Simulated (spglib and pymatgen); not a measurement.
Space group Pa-3 (No. 205); a = b = c = 7.7554 Å, α = β = γ = 90.00°

```
atom  site  symmetry       x       y       z
----  ----  --------  ------  ------  ------
Sr      4a      .-3.  0.0000  0.0000  0.0000
N       8c       .3.  0.3420  0.3420  0.3420
O      24d         1  0.2709  0.2806  0.4744
```

Problem. Describe the stacking of atomic layers parallel to (110) and the surface mesh of an ideal cut.

Solution. Surface mesh 7.755 Å × 10.968 Å, angle 90.0°, area 85.06 Å². The stacking repeats (up to a lateral shift) every 5.484 Å. Layers (atoms within 0.1 Å grouped), per mesh:

```json
[
 {"layer": "1", "height (Å)": "0.05", "atoms": "N O2", "gap to next (Å)": "0.31"},
 {"layer": "2", "height (Å)": "0.36", "atoms": "O4", "gap to next (Å)": "0.31"},
 {"layer": "3", "height (Å)": "0.67", "atoms": "O2 N", "gap to next (Å)": "0.78"},
 {"layer": "4", "height (Å)": "1.45", "atoms": "O", "gap to next (Å)": "0.28"},
 {"layer": "5", "height (Å)": "1.73", "atoms": "O2 Sr2 N2", "gap to next (Å)": "0.28"},
 {"layer": "6", "height (Å)": "2.02", "atoms": "O", "gap to next (Å)": "0.78"},
 {"layer": "7", "height (Å)": "2.80", "atoms": "N O2", "gap to next (Å)": "0.31"},
 {"layer": "8", "height (Å)": "3.10", "atoms": "O4", "gap to next (Å)": "0.31"},
 {"layer": "9", "height (Å)": "3.41", "atoms": "O2 N", "gap to next (Å)": "0.78"},
 {"layer": "10", "height (Å)": "4.19", "atoms": "O", "gap to next (Å)": "0.28"},
 {"layer": "11", "height (Å)": "4.48", "atoms": "O2 N2 Sr2", "gap to next (Å)": "0.28"},
 {"layer": "12", "height (Å)": "4.76", "atoms": "O", "gap to next (Å)": "0.78"}
]
```

The structure is the DFT-relaxed one (GGA, GGA+U or r2SCAN) of Materials Project entry mp-4157. Worked out with spglib and pymatgen to 0.01 Å.
